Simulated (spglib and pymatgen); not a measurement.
La₁₂InCo₆ structure problem

```
CELL_PARAMETERS angstrom
     -5.07901     5.07901     5.07901
      5.07901    -5.07901     5.07901
      5.07901     5.07901    -5.07901
ATOMIC_POSITIONS crystal
  La 0.81144 0.68998 0.50142
  La 0.18856 0.31002 0.49858
  La 0.18856 0.68998 0.87854
  La 0.81144 0.31002 0.12146
  La 0.50142 0.81144 0.68998
  La 0.49858 0.18856 0.31002
  La 0.87854 0.18856 0.68998
  La 0.12146 0.81144 0.31002
  La 0.68998 0.50142 0.81144
  La 0.31002 0.49858 0.18856
  La 0.68998 0.87854 0.18856
  La 0.31002 0.12146 0.81144
  In 0.00000 0.00000 0.00000
  Co 0.88286 0.38286 0.50000
  Co 0.11714 0.61714 0.50000
  Co 0.50000 0.88286 0.38286
  Co 0.50000 0.11714 0.61714
  Co 0.38286 0.50000 0.88286
  Co 0.61714 0.50000 0.11714
```

### Question
Write the same structure as an XYZ file.

### Answer

```xyz
19
Lattice="-5.0790 5.0790 5.0790 5.0790 -5.0790 5.0790 5.0790 5.0790 -5.0790" Properties=species:S:1:pos:R:3 pbc="T T T"
La     1.9298     3.1636     5.0790
La     3.1492     1.9154     0.0000
La     7.0088     1.9154     0.0000
La    -1.9298     3.1636     5.0790
La     5.0790     1.9298     3.1636
La     0.0000     3.1492     1.9154
La     0.0000     7.0088     1.9154
La     5.0790    -1.9298     3.1636
La     3.1636     5.0790     1.9298
La     1.9154     0.0000     3.1492
La     1.9154     0.0000     7.0088
La     3.1636     5.0790    -1.9298
In     0.0000     0.0000     0.0000
Co     0.0000     5.0790     3.8891
Co     5.0790     0.0000     1.1899
Co     3.8891     0.0000     5.0790
Co     1.1899     5.0790     0.0000
Co     5.0790     3.8891     0.0000
Co     0.0000     1.1899     5.0790
```

The structure is the DFT-relaxed one (GGA, GGA+U or r2SCAN) of Materials Project entry mp-1212111. Worked out with spglib and pymatgen to 0.01 Å.
